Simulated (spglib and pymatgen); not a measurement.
Total pair distribution g(r) of the ideal crystal, all pairs weighted alike, broadened by a Gaussian of σ = 0.08 Å:

| r (Å) | g(r) |
|---|---|
| 1.6 | 0.00 |
| 1.7 | 0.15 |
| 1.8 | 1.64 |
| 1.9 | 4.06 |
| 2.0 | 2.28 |
| 2.1 | 0.29 |
| 2.2 | 0.02 |
| 2.3 | 0.14 |
| 2.4 | 0.38 |
| 2.5 | 0.42 |
| 2.6 | 1.31 |
| 2.7 | 2.70 |
| 2.8 | 1.44 |
| 2.9 | 0.71 |
| 3.0 | 0.85 |
| 3.1 | 0.54 |
| 3.2 | 0.70 |
| 3.3 | 1.12 |
| 3.4 | 1.62 |
| 3.5 | 1.62 |
| 3.6 | 0.78 |
| 3.7 | 0.28 |
| 3.8 | 0.70 |
| 3.9 | 1.46 |
| 4.0 | 1.12 |
| 4.1 | 0.23 |
| 4.2 | 0.16 |
| 4.3 | 0.99 |
| 4.4 | 2.08 |
| 4.5 | 1.72 |
| 4.6 | 1.04 |
| 4.7 | 1.20 |
| 4.8 | 0.98 |
| 4.9 | 0.62 |
| 5.0 | 0.85 |
| 5.1 | 0.59 |
| 5.2 | 0.97 |
| 5.3 | 1.68 |
| 5.4 | 1.32 |
| 5.5 | 1.38 |
| 5.6 | 1.27 |
| 5.7 | 0.72 |
| 5.8 | 0.74 |
| 5.9 | 0.63 |
| 6.0 | 0.38 |

Question: Pick the candidate that matches the pair distribution.
A. FePO4, P3₁21 (No. 152), a = b = 5.0492 Å, c = 11.2724 Å, α = β = 90.00°, γ = 120.00°
B. Fe2TeO6, P4₂/mnm (No. 136), a = b = 4.4148 Å, c = 8.9474 Å, α = β = γ = 90.00°
C. FeBiO3, Pnma (No. 62), a = 5.6764 Å, b = 7.7967 Å, c = 5.4363 Å, α = β = γ = 90.00°
D. FePO4, P6₄22 (No. 181), a = b = 5.3138 Å, c = 11.7111 Å, α = β = 90.00°, γ = 120.00°

Answer: B, Fe2TeO6, P4₂/mnm (No. 136), a = b = 4.4148 Å, c = 8.9474 Å, α = β = γ = 90.00°

Other candidates: FeBiO3, DFT-relaxed, Materials Project mp-645159; FePO4, DFT-relaxed, Materials Project mp-19752; FePO4, DFT-relaxed, Materials Project mp-19109.

Structure: Materials Project mp-21437, relaxed with DFT. Analysis: spglib and pymatgen, 0.01 Å.
